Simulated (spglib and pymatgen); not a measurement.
**Li2CO3: a form to analyse**

An unreduced description of a crystal follows.

```xyz
12
Lattice="2.7392 1.0542 3.8350 0.4252 4.4102 -4.1582 -7.4010 -3.1926 -0.1373" Properties=species:S:1:pos:R:3 pbc="T T T"
C     -0.9410     3.0310     0.0526
C     -0.9554     0.3855     1.6849
Li     1.5315     4.0831    -0.7627
Li    -3.0552     1.1831     0.0604
Li    -3.4279    -0.6666     2.5002
Li     1.1588     2.2335     1.6771
O     -0.1453     3.9410    -3.3405
O     -2.2077     0.7180     1.7612
O     -0.0959     0.9255     2.4937
O     -1.8005     2.4910    -0.7562
O      0.3113     2.6986    -0.0237
O     -4.4903    -1.5787     1.2430
```

Task: Find the space group, the conventional cell and the occupied Wyckoff positions.

Result: Monoclinic, point group 2/m, Pearson symbol mS24; the primitive cell holds 12 atoms. Sites, in one of the equivalent choices of origin:

Space group C2/c (No. 15); a = 8.2822 Å, b = 4.9690 Å, c = 6.0763 Å, α = γ = 90.00°, β = 113.75°

```json
[
 {"atom": "Li", "site": "8f", "symmetry": "1", "x": "0.3036", "y": "0.0534", "z": "0.1626"},
 {"atom": "C", "site": "4e", "symmetry": "2", "x": "0.0000", "y": "0.0662", "z": "0.2500"},
 {"atom": "O", "site": "4e", "symmetry": "2", "x": "0.0000", "y": "0.3232", "z": "0.2500"},
 {"atom": "O", "site": "8f", "symmetry": "1", "x": "0.3525", "y": "0.4350", "z": "0.1858"}
]
```

The structure is the DFT-relaxed one (GGA, GGA+U or r2SCAN) of Materials Project entry mp-3054. Analysis: spglib and pymatgen, 0.01 Å.
